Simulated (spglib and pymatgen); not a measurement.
# Tb2B6Ru: a form to analyse

An unreduced description of a crystal follows.

```
CELL_PARAMETERS angstrom
     11.69768     4.40989    -7.79071
     -3.25905    12.27224     8.32354
      8.53931    -4.10990    -6.56529
ATOMIC_POSITIONS crystal
  B  0.91943 0.03460 0.81057
  B  0.65123 0.03460 0.44617
  B  0.22053 0.03460 0.65727
  B  0.68163 0.03460 0.84137
  B  0.27843 0.03460 0.00077
  B  0.18163 0.03460 0.41577
  B  0.91343 0.03460 0.31657
  B  0.11233 0.03460 0.63027
  B  0.15123 0.03460 0.87177
  B  0.29893 0.03460 0.82537
  B  0.72053 0.03460 0.52207
  B  0.37633 0.03460 0.16687
  B  0.87633 0.03460 0.70087
  B  0.79893 0.03460 0.19717
  B  0.55443 0.03460 0.22477
  B  0.41343 0.03460 0.47697
  B  0.77843 0.03460 0.06277
  B  0.03393 0.03460 0.46217
  B  0.45653 0.03460 0.58667
  B  0.41943 0.03460 0.97097
  B  0.05443 0.03460 0.28677
  B  0.95653 0.03460 0.12067
  B  0.53393 0.03460 0.09037
  B  0.61233 0.03460 0.76547
  Ru 0.30423 0.53460 0.32737
  Ru 0.52863 0.53460 0.60297
  Ru 0.80423 0.53460 0.68457
  Ru 0.02863 0.53460 0.96017
  Tb 0.11033 0.53460 0.32727
  Tb 0.61033 0.53460 0.07247
  Tb 0.34323 0.53460 0.55297
  Tb 0.98963 0.53460 0.73457
  Tb 0.84323 0.53460 0.38097
  Tb 0.48963 0.53460 0.90657
  Tb 0.72253 0.53460 0.21507
  Tb 0.22253 0.53460 0.96027
```

### Question
Find the space group, the conventional cell and the occupied Wyckoff positions.

### Answer
Orthorhombic, point group mmm, Pearson symbol oP36; the primitive cell holds 36 atoms. Sites, in one of the equivalent choices of origin:

Space group Pbam (No. 55); a = 9.1686 Å, b = 11.5288 Å, c = 3.6787 Å, α = 90.00°, β = 90.00°, γ = 90.00°

```
atom  site  symmetry       x       y       z
----  ----  --------  ------  ------  ------
Tb      4g       ..m  0.3232  0.4140  0.0000
Tb      4g       ..m  0.4439  0.1274  0.0000
B       4h       ..m  0.0541  0.0676  0.5000
B       4h       ..m  0.2470  0.0802  0.5000
B       4h       ..m  0.2901  0.2330  0.5000
B       4h       ..m  0.1325  0.3141  0.5000
B       4h       ..m  0.4848  0.2872  0.5000
B       4h       ..m  0.1120  0.4690  0.5000
Ru      4g       ..m  0.1378  0.1786  0.0000
```

Structure: Materials Project mp-1200192, relaxed with DFT. By spglib and pymatgen, symprec 0.01 Å.
